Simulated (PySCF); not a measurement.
Si(F)2(Br)(Me) (CH3BrF2Si), SMILES [Si](C)(F)(F)Br.

Geometry optimised at r2SCAN-D4/def2-SVP.

The numbers are results of PBE/def2-TZVP (PySCF), not measurements.

Isolated molecule, no solvent.

**Question.** Estimate the frontier levels, gap, dipole moment and polarisability. (Estimate from the structure and the level; the computed values follow.)

**Answer.** 
```yaml
highest_occupied_level: -7.65 eV
lowest_empty_level: -0.53 eV
orbital_gap: 7.12 eV
dipole_moment: 2.29 D
quadrupole, principal values (traceless, Buckingham form, about the centre of nuclear charge): -3.52, -3.32, 6.85 D·Å
mean_static_polarisability: 54.8 bohr³ (8.12 Å³)
polarisability_principal_values: 46.5, 50.6, 67.4 bohr³
```
